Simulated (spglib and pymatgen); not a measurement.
```cif
data_C4O12Pb4
_chemical_formula_sum 'Pb4 C4 O12'
_space_group_name_H-M_alt 'P21/c'
_space_group_IT_number 14
_space_group_name_Hall '-P 2ybc'
_cell_length_a 5.26016
_cell_length_b 8.56543
_cell_length_c 6.28133
_cell_angle_alpha 90.000
_cell_angle_beta 90.082
_cell_angle_gamma 90.000
loop_
_space_group_symop_operation_xyz
  'x, y, z'
  '-x, -y, -z'
  '-x, y+1/2, -z+1/2'
  'x, -y+1/2, z+1/2'
loop_
_atom_site_label
_atom_site_type_symbol
_atom_site_symmetry_multiplicity
_atom_site_Wyckoff_symbol
_atom_site_fract_x
_atom_site_fract_y
_atom_site_fract_z
_atom_site_occupancy
Pb1 Pb 4 e 0.24798 0.08008 0.25058 1
C1 C 4 e 0.74192 0.22758 0.09357 1
O1 O 4 e 0.74330 0.07533 0.10375 1
O2 O 4 e 0.52672 0.30223 0.09414 1
O3 O 4 e 0.04480 0.80375 0.40556 1
```

Problem. What layers does a cut along (001) meet, and what is the surface unit cell?

Solution. Surface mesh 5.260 Å × 8.565 Å, angle 90.0°, area 45.06 Å². The stacking repeats (up to a lateral shift) every 6.281 Å. Layers (atoms within 0.1 Å grouped), per mesh:

```tsv
layer	height (Å)	atoms	gap to next (Å)
1	0.02	C O3	0.96
2	0.98	Pb2	0.96
3	1.95	O3 C	1.21
4	3.16	C O3	0.96
5	4.12	Pb2	0.96
6	5.09	O3 C	1.21
```

Structure: Materials Project mp-1105697, relaxed with DFT. Analysis: spglib and pymatgen, 0.01 Å.
